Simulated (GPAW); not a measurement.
# Mg/Au(111): work function by functional and basis

Aim: the work function of both faces of Mg/Au(111), and its spread over functionals and bases.

Program: GPAW 26.7.0. Level of theory: GPAW, PAW setups; slab in vacuum, relaxation, in the first sound run; inputs show where later runs differ. Results are calculated unless marked as measured.

Report form: the programs' logs are mostly left out.

### Step 1. The structure

The cell holds 5 atoms: 4 Au and 1 Mg. Its edges and angles: a = 2.885 Å, b = 2.885 Å, c = 27.451 Å, α = 90.0°, β = 90.0°, γ = 60.0°. Vacuum lies along c.

### Step 2. Relaxing the atoms

The atoms are relaxed first, since the surface dipole, and with it the work function, follows the positions of the outer layers. The lowest 2 atoms are held at bulk positions and keep their forces.

Input file run.py:

```python
import json
import numpy as np
from ase import Atoms
from ase.constraints import FixAtoms
from ase.optimize import BFGS
from gpaw import GPAW, PW

slab = Atoms(
    ['Au', 'Au', 'Au', 'Au', 'Mg'],
    positions=[
        [0.00000, 0.00000, 9.00000],
        [1.44250, 0.83283, 11.35559],
        [2.88500, 1.66565, 13.71118],
        [0.00000, 0.00000, 16.06677],
        [1.44250, 0.83283, 18.45109]],
    cell=[[2.885, 0.0, 0.0], [1.4425, 2.49848, 0.0], [0.0, 0.0, 27.45109]],
    pbc=[True, True, False])

slab.calc = GPAW(mode=PW(400), xc='PBE', kpts={'size': (13, 13, 1), 'gamma': True},
                 occupations={'name': 'fermi-dirac', 'width': 0.1}, nbands='200%',
                 convergence={'density': 1e-05}, maxiter=200,
                 poissonsolver={'dipolelayer': 'xy'},
                 symmetry={'tolerance': 1e-3, 'extra_ids': [1, 1, 0, 0, 0]}, txt='slab.txt')
result = {}
slab.set_constraint(FixAtoms([0, 1]))
path = []
opt = BFGS(slab, maxstep=0.2)
opt.attach(lambda: path.append((slab.get_potential_energy(), slab.positions.tolist(), slab.get_forces().tolist())))
result['relaxed'] = bool(opt.run(fmax=0.03, steps=40))
result['path'] = path
energy = slab.get_potential_energy()
fermi = slab.calc.get_fermi_level()
v = slab.calc.get_electrostatic_potential().mean((0, 1)) - fermi
n = slab.calc.get_pseudo_density().mean((0, 1))
L = slab.cell[2, 2]
z = np.arange(len(v)) * L / len(v)
low, high = slab.positions[:, 2].min(), slab.positions[:, 2].max()
below, above = np.interp([low - 6.8, high + 6.8], z, v)
slopes = [np.interp(x, z, np.gradient(v, z)) for x in (low - 6.8, high + 6.8)]
eps = np.array([[slab.calc.get_eigenvalues(k, s) for k in range(len(slab.calc.get_ibz_k_points()))]
                for s in range(slab.calc.get_number_of_spins())]) - fermi
top, bottom = eps[eps < 0].max(), eps[eps > 0].min()
dipole = slab.get_dipole_moment()[2]
print(f'energy {energy:.4f} eV, Fermi level {fermi:.4f} eV, dipole {dipole:.5f} e A')
print(f'potential 6.8 A off the faces, from the Fermi level: lower {below:.4f} eV, upper {above:.4f} eV')
print(f'slope of the potential there: lower {slopes[0]:.5f}, upper {slopes[1]:.5f} eV/A')
print(f'nearest levels on the mesh: {top:.4f} and {bottom:.4f} eV')
print('magnetic moment', round(slab.get_magnetic_moment(), 3))
result.update(energy=energy, fermi=fermi, dipole=dipole, below=below, above=above, slopes=slopes, edges=[top, bottom],
              z=z.tolist(), v=v.tolist(), n=n.tolist(), positions=slab.positions.tolist(),
              forces=slab.get_forces(apply_constraint=False).tolist(), moments=slab.get_magnetic_moments().tolist())
json.dump(result, open('result.json', 'w'))
```

The run is started by

```sh
> OMP_NUM_THREADS=1 OPENBLAS_NUM_THREADS=1 python run.py
```

Wall time 26 min (1 thread of Arm Neoverse V1, shared host); peak memory 0.25 GiB.

Step by step:

```
step  energy less that of the first step (eV)  largest force (eV/Å)
   1                                   0.0000                0.7449
   2                                  -0.0079                0.6558
   3                                  -0.0343                0.2884
   4                                  -0.0370                0.3214
   5                                  -0.0442                0.3185
   6                                  -0.0524                0.3337
   7                                  -0.0619                0.3466
   8                                  -0.0679                0.2951
   9                                  -0.0707                0.2379
  10                                  -0.0737                0.2630
  11                                  -0.0792                0.2570
  12                                  -0.0842                0.1707
  13                                  -0.0866                0.0745
  14                                  -0.0873                0.0258
```

The atoms that moved most (Å):

```
atom     dx     dy     dz  length
 Au4  0.000  0.000  0.315   0.315
 Mg5  0.000  0.000  0.290   0.290
 Au3  0.000  0.000  0.120   0.120
```

The relaxed structure:

```cif
data_structure
_symmetry_space_group_name_H-M 'P 1'
_symmetry_Int_Tables_number 1
_cell_length_a 2.8850
_cell_length_b 2.8850
_cell_length_c 27.4511
_cell_angle_alpha 90.000
_cell_angle_beta 90.000
_cell_angle_gamma 60.000
_cell_volume 197.87
loop_
_atom_site_label
_atom_site_type_symbol
_atom_site_fract_x
_atom_site_fract_y
_atom_site_fract_z
_atom_site_occupancy
Au1 Au 0.00000 0.00000 0.32786 1
Au2 Au 0.33333 0.33333 0.41367 1
Au3 Au 0.66667 0.66667 0.50384 1
Au4 Au 0.00000 0.00000 0.59675 1
Mg5 Mg 0.33333 0.33333 0.68270 1
```

Numbers from this step:

```yaml
dipole_along_the_normal: 0.04143 e·Å
levels_nearest_the_fermi_level_on_the_mesh: -0.02534, 0.05752 eV from the Fermi level
upper_work_function: 4.153 eV
lower_work_function: 5.196 eV
```

The electrostatic potential energy of an electron (without an applied field's), less the Fermi level, planar mean oscillates, so the rows of the table below give means over windows of 2.47 Å about each position, cut where the curve ends. Its maxima inside the range that stand out by 2 % of the span (Å: eV): 10.2: 0.500, 12.5: 1.19, 15.1: 1.52, 17.6: 0.174. Its minima: 9.0: -23.2, 11.4: -23.5, 13.8: -23.4, 16.4: -23.6, 18.8: -12.7.

Table of electrostatic potential energy of an electron (without an applied field's), less the Fermi level, planar mean by z; means over each step:

```
z (Å)  electrostatic potential energy of an electron (without an applied field's), less the Fermi level, planar mean (eV)
 1.24                                                                                                                5.16
 3.71                                                                                                                5.20
 6.17                                                                                                                5.09
 8.64                                                                                                               -8.30
11.11                                                                                                               -9.39
13.58                                                                                                               -9.11
16.05                                                                                                               -9.21
18.52                                                                                                               -5.12
20.99                                                                                                                3.43
23.46                                                                                                                4.15
25.93                                                                                                                4.16
```

The pseudo valence density, planar mean oscillates, so the rows of the table below give means over windows of 2.36 Å about each position, cut where the curve ends. Its maxima inside the range that stand out by 2 % of the span (Å: e/Å³): 9.0: 1.27, 11.4: 1.28, 13.7: 1.23, 16.3: 1.25, 18.7: 1.81. Its minima: 10.1: 0.256, 12.7: 0.210, 15.0: 0.191, 17.8: 0.146.

Table of pseudo valence density, planar mean by z; means over each step:

```
z (Å)  pseudo valence density, planar mean (e/Å³)
 3.54                                      3.0e-6
 5.90                                     0.00200
 8.26                                       0.516
10.62                                       0.648
12.98                                       0.607
15.34                                       0.562
17.70                                       0.646
20.06                                       0.193
22.42                                      7.9e-4
24.78                                      2.5e-6
```

The relaxation lowered the energy of the cell by 0.0873 eV (energies extrapolated to zero smearing; the optimiser's log prints free energies). The largest force left on a free atom is 0.026 eV/Å.

### Step 3. Plane waves, PBE

With the geometry fixed, the planar mean of the potential gives the vacuum level on each side.

This step: GPAW, PAW setups; slab in vacuum (GPAW 26.7.0).

Changes to run.py since step 2:

```diff
@@ -3,4 +3,2 @@
 from ase import Atoms
-from ase.constraints import FixAtoms
-from ase.optimize import BFGS
 from gpaw import GPAW, PW
@@ -12,5 +10,5 @@
         [1.44250, 0.83283, 11.35559],
-        [2.88500, 1.66565, 13.71118],
-        [0.00000, 0.00000, 16.06677],
-        [1.44250, 0.83283, 18.45109]],
+        [2.88500, 1.66565, 13.83098],
+        [-0.00000, 0.00000, 16.38135],
+        [1.44250, 0.83283, 18.74082]],
     cell=[[2.885, 0.0, 0.0], [1.4425, 2.49848, 0.0], [0.0, 0.0, 27.45109]],
@@ -22,10 +20,4 @@
                  poissonsolver={'dipolelayer': 'xy'},
-                 symmetry={'tolerance': 1e-3, 'extra_ids': [1, 1, 0, 0, 0]}, txt='slab.txt')
+                 symmetry={'tolerance': 1e-3}, txt='slab.txt')
 result = {}
-slab.set_constraint(FixAtoms([0, 1]))
-path = []
-opt = BFGS(slab, maxstep=0.2)
-opt.attach(lambda: path.append((slab.get_potential_energy(), slab.positions.tolist(), slab.get_forces().tolist())))
-result['relaxed'] = bool(opt.run(fmax=0.03, steps=40))
-result['path'] = path
 energy = slab.get_potential_energy()
```

It took 2.6 min on 1 thread; peak memory 0.25 GiB.

This step gave:

```
dipole along the normal                    : 0.04147 e·Å
levels nearest the Fermi level on the mesh : -0.02531, 0.05754 eV from the Fermi level
upper work function                        : 4.152 eV
```

The electrostatic potential energy of an electron (without an applied field's), less the Fermi level, planar mean oscillates, so the rows of the table below give means over windows of 2.47 Å about each position, cut where the curve ends. Its maxima inside the range that stand out by 2 % of the span (Å: eV): 10.2: 0.500, 12.5: 1.19, 15.1: 1.52, 17.6: 0.174. Its minima: 9.0: -23.2, 11.4: -23.5, 13.8: -23.4, 16.4: -23.6, 18.8: -12.7.

Table of electrostatic potential energy of an electron (without an applied field's), less the Fermi level, planar mean by z; means over each step:

z (Å), electrostatic potential energy of an electron (without an applied field's), less the Fermi level, planar mean (eV) and a bar from the least value:
```
     1.24        5.2 ##############################
     3.71        5.2 ##############################
     6.17        5.1 ##############################
     8.64       -8.3 ##
    11.11       -9.4 
    13.58       -9.1 #
    16.05       -9.2 
    18.52       -5.1 #########
    20.99        3.4 ##########################
    23.46        4.2 ############################
    25.93        4.2 ############################
```

The pseudo valence density, planar mean oscillates, so the rows of the table below give means over windows of 2.36 Å about each position, cut where the curve ends. Its maxima inside the range that stand out by 2 % of the span (Å: e/Å³): 9.0: 1.27, 11.4: 1.28, 13.7: 1.23, 16.3: 1.25, 18.7: 1.81. Its minima: 10.1: 0.256, 12.7: 0.210, 15.0: 0.191, 17.8: 0.146.

Table of pseudo valence density, planar mean by z; means over each step:

z (Å), pseudo valence density, planar mean (e/Å³) and a bar:
```
     3.54       0.00 
     5.90       0.00 
     8.26       0.52 ########################
    10.62       0.65 ##############################
    12.98       0.61 ############################
    15.34       0.56 ##########################
    17.70       0.65 ##############################
    20.06       0.19 #########
    22.42       0.00 
    24.78       0.00
```

Force by atom:

```
atom  x (eV/Å)  y (eV/Å)  z (eV/Å)   size
 Au1     0.000     0.000    -0.570  0.570
 Au2     0.000     0.000     0.571  0.571
 Au3     0.000     0.000    -0.008  0.008
 Au4     0.000     0.000     0.026  0.026
 Mg5     0.000     0.000    -0.018  0.018
```

The potential is flat to 3.7e-5 eV/Å where it is read, so the vacuum is wide enough.

### Step 4. Self-consistent run: xc = "LDA"

The same geometry under LDA, to see how far the functional moves the levels against the vacuum.

Changes to run.py since step 3:

```diff
@@ -16,3 +16,3 @@
 
-slab.calc = GPAW(mode=PW(400), xc='PBE', kpts={'size': (13, 13, 1), 'gamma': True},
+slab.calc = GPAW(mode=PW(400), xc='LDA', kpts={'size': (13, 13, 1), 'gamma': True},
                  occupations={'name': 'fermi-dirac', 'width': 0.1}, nbands='200%',
```

The job ended after 2.9 min (1 thread; peak memory 0.25 GiB).

This step gave:

```yaml
dipole_along_the_normal: 0.05280 e·Å
levels_nearest_the_fermi_level_on_the_mesh: -0.02378, 0.05640 eV from the Fermi level
upper_work_function: 4.289 eV
lower_work_function: 5.617 eV
```

The electrostatic potential energy of an electron (without an applied field's), less the Fermi level, planar mean oscillates, so the rows of the table below give means over windows of 2.47 Å about each position, cut where the curve ends. Its maxima inside the range that stand out by 2 % of the span (Å: eV): 1.2: 5.62, 10.2: 0.961, 12.5: 1.64, 15.1: 1.97, 17.6: 0.519. Its minima: 9.0: -22.9, 11.4: -23.1, 13.8: -23.1, 16.4: -23.3, 18.8: -12.5.

The electrostatic potential energy of an electron (without an applied field's), less the Fermi level, planar mean by z; means over each step:

```
z (Å)  electrostatic potential energy of an electron (without an applied field's), less the Fermi level, planar mean (eV)
 1.24                                                                                                                5.57
 3.71                                                                                                                5.62
 6.17                                                                                                                5.51
 8.64                                                                                                               -7.91
11.11                                                                                                               -8.99
13.58                                                                                                               -8.72
16.05                                                                                                               -8.83
18.52                                                                                                               -4.87
20.99                                                                                                                3.56
23.46                                                                                                                4.29
25.93                                                                                                                4.29
```

The pseudo valence density, planar mean oscillates, so the rows of the table below give means over windows of 2.36 Å about each position, cut where the curve ends. Its maxima inside the range that stand out by 2 % of the span (Å: e/Å³): 9.0: 1.27, 11.4: 1.28, 13.7: 1.23, 16.3: 1.24, 18.7: 1.81. Its minima: 10.1: 0.257, 12.7: 0.211, 15.0: 0.192, 17.8: 0.146.

Table of pseudo valence density, planar mean by z; means over each step:

```
z (Å)  pseudo valence density, planar mean (e/Å³)
 3.54                                      2.5e-6
 5.90                                     0.00199
 8.26                                       0.515
10.62                                       0.648
12.98                                       0.607
15.34                                       0.563
17.70                                       0.646
20.06                                       0.193
22.42                                      8.0e-4
24.78                                      2.4e-6
```

Force by atom:

```
atom  x (eV/Å)  y (eV/Å)  z (eV/Å)   size
 Au1     0.000     0.000     0.008  0.008
 Au2     0.000     0.000     0.497  0.497
 Au3     0.000     0.000    -0.061  0.061
 Au4     0.000     0.000    -0.100  0.100
 Mg5     0.000     0.000    -0.343  0.343
```

The upper face's work function is 4.289 eV, against 4.152 eV in the first plane-wave PBE run at this geometry.

### Step 5. Self-consistent run: xc = "RPBE"

The same geometry under RPBE, to see how far the functional moves the levels against the vacuum.

Changes to run.py since step 4:

```diff
@@ -16,3 +16,3 @@
 
-slab.calc = GPAW(mode=PW(400), xc='LDA', kpts={'size': (13, 13, 1), 'gamma': True},
+slab.calc = GPAW(mode=PW(400), xc='RPBE', kpts={'size': (13, 13, 1), 'gamma': True},
                  occupations={'name': 'fermi-dirac', 'width': 0.1}, nbands='200%',
```

Wall time 2.8 min (1 thread); peak memory 0.25 GiB.

Numbers from this step:

```
dipole along the normal                    : 0.03680 e·Å
levels nearest the Fermi level on the mesh : -0.02803, 0.05604 eV from the Fermi level
upper work function                        : 4.088 eV
lower work function                        : 5.014 eV
```

The upper face's work function is 4.088 eV, against 4.152 eV in the first plane-wave PBE run at this geometry.

### Step 6. Self-consistent run: xc = "revPBE"

The same geometry under revPBE, to see how far the functional moves the levels against the vacuum.

Changes to run.py since step 5:

```diff
@@ -16,3 +16,3 @@
 
-slab.calc = GPAW(mode=PW(400), xc='RPBE', kpts={'size': (13, 13, 1), 'gamma': True},
+slab.calc = GPAW(mode=PW(400), xc='revPBE', kpts={'size': (13, 13, 1), 'gamma': True},
                  occupations={'name': 'fermi-dirac', 'width': 0.1}, nbands='200%',
```

It took 2.7 min on 1 thread; peak memory 0.25 GiB.

Numbers from this step:

- dipole along the normal: 0.03759 e·Å
- levels nearest the Fermi level on the mesh: -0.02772, 0.05656 eV from the Fermi level
- upper work function: 4.090 eV
- lower work function: 5.036 eV

The electrostatic potential energy of an electron (without an applied field's), less the Fermi level, planar mean oscillates, so the rows of the table below give means over windows of 2.47 Å about each position, cut where the curve ends. Its maxima inside the range that stand out by 2 % of the span (Å: eV): 10.2: 0.399, 12.5: 1.08, 15.1: 1.42, 17.6: 0.0760. Its minima: 9.0: -23.3, 11.4: -23.5, 13.8: -23.5, 16.4: -23.6, 18.8: -12.8.

Table of electrostatic potential energy of an electron (without an applied field's), less the Fermi level, planar mean by z; means over each step:

z (Å), electrostatic potential energy of an electron (without an applied field's), less the Fermi level, planar mean (eV) and a bar from the least value:
```
     1.24        5.0 ##############################
     3.71        5.0 ##############################
     6.17        4.9 ##############################
     8.64       -8.4 ##
    11.11       -9.5 
    13.58       -9.2 #
    16.05       -9.3 
    18.52       -5.2 #########
    20.99        3.4 ###########################
    23.46        4.1 ############################
    25.93        4.1 ############################
```

The upper face's work function is 4.090 eV, against 4.152 eV in the first plane-wave PBE run at this geometry.

(Part 1 of 2 ends here.)

[Logs are printed without paths, hosts, clocks, repeated set-up lines and the standing remarks that a program may print on its own settings, such as how far it seeks lower states.]

[Hosts, paths, dates, database ids (printed as entryN), source tags and the programs' standing remarks are cut or masked in the printed files.]
